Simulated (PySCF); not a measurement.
Gas-phase reaction: Si(OH)₄ ⇌ H₂SiO + 3 O + H₂

Method: PySCF energies plus ideal-gas RRHO corrections (1 bar). † marks an energy on the PBE0/def2-TZVP geometry and frequencies; other levels use their own. MP2 freezes the core. 6-31G* has spherical d functions here. Open shells (unrestricted): O (multiplicity 3); the rest are closed-shell singlets. Spin-orbit splitting is ignored; it lowers the true energy and changes the entropy of O. H₂SiO: computed as isolated molecules; such fragments, hydroxides, amides, oligomers or adducts are transient or little studied in the gas. MP2 isn't extrapolated to the basis-set limit.

ωB97X-V/def2-TZVP† gives ΔH°(298 K) = 1957 kJ.

Task: What do PBE0/def2-SVP†, HF/6-31G*, MP2/def2-TZVPP† give?

Result: PBE0/def2-SVP†: 1910 kJ; HF/6-31G*: 1242 kJ; MP2/def2-TZVPP†: 2032 kJ. For scale, ΔH°(298 K) is 1957 kJ at this level, 1970 kJ at ωB97M-V/def2-TZVP†, and runs from 1242 to 2746 kJ over the 20 levels computed.
